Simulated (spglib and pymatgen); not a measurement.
Sr4FeMoO8 in Cmmm

Space group Cmmm (No. 65); a = 5.5925 Å, b = 12.8144 Å, c = 5.6619 Å, α = β = γ = 90.00°

| atom | site | symmetry | x | y | z |
|---|---|---|---|---|---|
| Sr | 4i | m2m | 0.0000 | 0.3518 | 0.0000 |
| Sr | 4j | m2m | 0.5000 | 0.3538 | 0.5000 |
| Fe | 2a | mmm | 0.0000 | 0.0000 | 0.0000 |
| Mo | 2c | mmm | 0.0000 | 0.5000 | 0.5000 |
| O | 4i | m2m | 0.0000 | 0.1612 | 0.0000 |
| O | 4j | m2m | 0.5000 | 0.1613 | 0.5000 |
| O | 8o | .m. | 0.2543 | 0.0000 | 0.2509 |

Question: Expand the sites to the full conventional cell.

Answer: 28 atoms, in fractional coordinates:

| atom | x | y | z |
|---|---|---|---|
| Sr | 0.0000 | 0.3518 | 0.0000 |
| Sr | 0.0000 | 0.6482 | 0.0000 |
| Sr | 0.5000 | 0.1482 | 0.0000 |
| Sr | 0.5000 | 0.8518 | 0.0000 |
| Sr | 0.0000 | 0.1462 | 0.5000 |
| Sr | 0.0000 | 0.8538 | 0.5000 |
| Sr | 0.5000 | 0.3538 | 0.5000 |
| Sr | 0.5000 | 0.6462 | 0.5000 |
| Fe | 0.0000 | 0.0000 | 0.0000 |
| Fe | 0.5000 | 0.5000 | 0.0000 |
| Mo | 0.0000 | 0.5000 | 0.5000 |
| Mo | 0.5000 | 0.0000 | 0.5000 |
| O | 0.0000 | 0.1612 | 0.0000 |
| O | 0.0000 | 0.8388 | 0.0000 |
| O | 0.5000 | 0.3388 | 0.0000 |
| O | 0.5000 | 0.6612 | 0.0000 |
| O | 0.0000 | 0.3387 | 0.5000 |
| O | 0.0000 | 0.6613 | 0.5000 |
| O | 0.5000 | 0.1613 | 0.5000 |
| O | 0.5000 | 0.8387 | 0.5000 |
| O | 0.2457 | 0.5000 | 0.2509 |
| O | 0.2457 | 0.5000 | 0.7491 |
| O | 0.2543 | 0.0000 | 0.2509 |
| O | 0.2543 | 0.0000 | 0.7491 |
| O | 0.7457 | 0.0000 | 0.2509 |
| O | 0.7457 | 0.0000 | 0.7491 |
| O | 0.7543 | 0.5000 | 0.2509 |
| O | 0.7543 | 0.5000 | 0.7491 |

Coordinates from mp-1218333 of the Materials Project (computed, not measured). Analysis: spglib and pymatgen, 0.01 Å.
